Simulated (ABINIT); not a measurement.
ABINIT 10.0.3, DFT, PBE, plane waves, JTH v2.0 PBE PAW: Ir3Os (from the phase in space group 221, mp-1184761), 4 atoms. Basis and mesh were picked for this test and aren't claimed converged.

```yaml
cell: 3.85, 3.85, 3.85 Å; 90, 90, 90°
task: scf
ecut: 15 Ha
pawecutdg: 30 Ha
nband: 32
k mesh (ngkpt): 8×8×8
shiftk: 0×0×0
nstep: 100
tolvrs: 1e-09
occopt: 3
tsmear: 0.005 Ha
prtwf: 0
prtden: 0
paral_kgb: 1
ranks over k-points and spins (np_spkpt): 2
ranks over bands (npband): 1
ranks over FFT planes (npfft): 1
bands a rank in one block (bandpp): 32
wfoptalg: 114
nline: 4 (default)
kptopt: 1 (default)
k-points after symmetry: 35
bands: 32
symmetry_operations: 48
```

Settings of this run: dielng = 1.07748, iscf = 12, diemac = 1e+06, iprcel = 0; 2 ranks.

| iteration | deltaE (Ha) | residm | nres2 |
|---|---|---|---|
| 1 | -2.470E+02 | 7.831E-04 | 1.266E+01 |
| 2 | 7.748E-02 | 2.493E-04 | 9.485E-01 |
| 3 | -1.172E-02 | 6.529E-05 | 3.662E+00 |
| 4 | -6.646E-02 | 5.308E-03 | 2.005E+01 |
| 5 | -3.498E-01 | 7.712E-05 | 6.065E+01 |
| 6 | -5.739E-01 | 1.974E-02 | 1.888E+02 |
| 7 | -1.355E+00 | 9.224E-05 | 2.409E+02 |
| 8 | 1.132E-01 | 4.705E-02 | 6.017E+02 |
| 9 | -2.077E+00 | 3.586E-04 | 5.185E+02 |
| 10 | 1.577E+00 | 4.950E-02 | 5.741E+02 |
| 11 | -1.727E+00 | 8.024E-04 | 5.589E+02 |
| 12 | 1.718E+00 | 5.006E-02 | 5.497E+02 |
| 13 | -1.649E+00 | 3.084E-03 | 5.508E+02 |
| 14 | 1.655E+00 | 5.365E-02 | 5.593E+02 |
| … | … | … | … |
| 51 | -1.725E+00 | 2.503E-02 | 5.663E+02 |
| 52 | 1.805E+00 | 8.870E-02 | 5.002E+02 |
| 53 | -1.505E+00 | 3.761E-03 | 5.143E+02 |
| 54 | 1.459E+00 | 5.523E-02 | 5.660E+02 |
| 55 | -1.732E+00 | 8.947E-04 | 5.565E+02 |
| 56 | 1.704E+00 | 8.661E-02 | 5.520E+02 |
| 57 | -1.663E+00 | 1.225E-03 | 5.522E+02 |
| 58 | 1.672E+00 | 8.820E-02 | 5.412E+02 |
| … | … | … | … |
| 93 | -1.544E+00 | 9.295E-04 | 5.222E+02 |
| 94 | 1.527E+00 | 8.883E-02 | 5.557E+02 |
| 95 | -1.690E+00 | 1.913E-03 | 5.492E+02 |
| 96 | 1.680E+00 | 8.650E-02 | 5.352E+02 |
| 97 | -1.602E+00 | 8.057E-04 | 5.374E+02 |
| 98 | 1.623E+00 | 8.649E-02 | 5.230E+02 |
| 99 | -1.557E+00 | 3.484E-03 | 5.258E+02 |
| 100 | 1.550E+00 | 8.297E-02 | 5.421E+02 |

It was not converged within nstep = 100 iterations.

Question: What should be changed so that self-consistency is reached?

Answer: This is not unique; one that fits is iscf = 14 (13 SCF iterations) or iscf = 13 (15 SCF iterations), all else kept. With more settings changed, the fewest of all runs of this system: npulayit = 7 (default), iscf = 17 (default), diemix = 0.7 (default) (9). Counts are of single runs.
